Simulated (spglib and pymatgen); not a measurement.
```cif
data_Mg4Ni16Y4
_chemical_formula_sum 'Y4 Mg4 Ni16'
_space_group_name_H-M_alt 'F-43m'
_space_group_IT_number 216
_space_group_name_Hall 'F -4 2 3'
_cell_length_a 6.94248
_cell_length_b 6.94248
_cell_length_c 6.94248
_cell_angle_alpha 90.000
_cell_angle_beta 90.000
_cell_angle_gamma 90.000
loop_
_atom_site_label
_atom_site_type_symbol
_atom_site_symmetry_multiplicity
_atom_site_Wyckoff_symbol
_atom_site_fract_x
_atom_site_fract_y
_atom_site_fract_z
_atom_site_occupancy
Y1 Y 4 a 0.00000 0.00000 0.00000 1
Mg1 Mg 4 c 0.25000 0.25000 0.25000 1
Ni1 Ni 16 e 0.62345 0.62345 0.62345 1
```

Q: How many optical modes are there at Γ, of which symmetry, and which show in IR and Raman spectra?

A: Point group -43m, 6 atoms in the primitive cell, 18 modes. Γ = A1 + E + T1 + 4T2. Acoustic: T2. IR active: 3T2. Raman active: A1 + E + 3T2. Silent: T1. (Labels as in phonopy's character tables, standard setting.)

The structure is the DFT-relaxed one (GGA, GGA+U or r2SCAN) of Materials Project entry mp-3433. Worked out with spglib and pymatgen to 0.01 Å.
